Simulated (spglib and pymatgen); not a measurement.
# CrAsO$_{4}$ in Pnma

Space group Pnma (No. 62); a = 9.0117 Å, b = 6.2640 Å, c = 4.7687 Å, α = β = γ = 90.00°

| atom | site | symmetry | x | y | z |
|---|---|---|---|---|---|
| Cr | 4a | -1 | 0.0000 | 0.0000 | 0.0000 |
| As | 4c | .m. | 0.1819 | 0.2500 | 0.5224 |
| O | 8d | 1 | 0.1262 | 0.0224 | 0.6741 |
| O | 4c | .m. | 0.1139 | 0.2500 | 0.1825 |
| O | 4c | .m. | 0.1282 | 0.7500 | 0.0913 |

Problem. Generate every atomic position in the conventional cell.

Solution. 24 atoms, in fractional coordinates:

| atom | x | y | z |
|---|---|---|---|
| Cr | 0.0000 | 0.0000 | 0.0000 |
| Cr | 0.0000 | 0.5000 | 0.0000 |
| Cr | 0.5000 | 0.0000 | 0.5000 |
| Cr | 0.5000 | 0.5000 | 0.5000 |
| As | 0.1819 | 0.2500 | 0.5224 |
| As | 0.3181 | 0.7500 | 0.0224 |
| As | 0.6819 | 0.2500 | 0.9776 |
| As | 0.8181 | 0.7500 | 0.4776 |
| O | 0.1262 | 0.0224 | 0.6741 |
| O | 0.1262 | 0.4776 | 0.6741 |
| O | 0.3738 | 0.5224 | 0.1741 |
| O | 0.3738 | 0.9776 | 0.1741 |
| O | 0.6262 | 0.0224 | 0.8259 |
| O | 0.6262 | 0.4776 | 0.8259 |
| O | 0.8738 | 0.5224 | 0.3259 |
| O | 0.8738 | 0.9776 | 0.3259 |
| O | 0.1139 | 0.2500 | 0.1825 |
| O | 0.3861 | 0.7500 | 0.6825 |
| O | 0.6139 | 0.2500 | 0.3175 |
| O | 0.8861 | 0.7500 | 0.8175 |
| O | 0.1282 | 0.7500 | 0.0913 |
| O | 0.3718 | 0.2500 | 0.5913 |
| O | 0.6282 | 0.7500 | 0.4087 |
| O | 0.8718 | 0.2500 | 0.9087 |

The structure is the DFT-relaxed one (GGA, GGA+U or r2SCAN) of Materials Project entry mp-19077. (spglib and pymatgen; tolerance 0.01 Å.)
